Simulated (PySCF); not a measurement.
Gas-phase reaction: 4 SiF4.NH3 + Si2N ⇌ 5 SiF3NH2 + SiH2F

Computed with PySCF (xtb for GFN2) and rigid-rotor harmonic-oscillator thermochemistry at 1 bar. † marks an energy on the PBE0/def2-TZVP geometry and frequencies; other levels use their own. Open shells (unrestricted): Si2N (multiplicity 2), SiH2F (multiplicity 2); the rest are closed-shell singlets. GFN2 has no spin-polarisation term. Spin-orbit splitting is ignored; it lowers the true energy and changes the entropy of Si2N. Adducts (SiF4.NH3) have no counterpoise correction, and HF, PBE, BLYP, B3LYP and PBE0 lack dispersion. SiF4.NH3, SiF3NH2, SiH2F: computed as isolated molecules; such fragments, hydroxides, amides, oligomers or adducts are transient or little studied in the gas.

| level | ΔH°(298 K), kJ |
|---|---|
| BLYP/def2-TZVP† | -389 |
| GFN2-xTB | -491 |
| M06-2X/def2-TZVP† | -401 |
| r2SCAN/def2-TZVP† | ___ |
| ωB97X-V/def2-TZVP† | ___ |

Problem. Fill in the missing entries.

Solution. 
- r2SCAN/def2-TZVP†, ΔH°(298 K), kJ: -405
- ωB97X-V/def2-TZVP†, ΔH°(298 K), kJ: -436
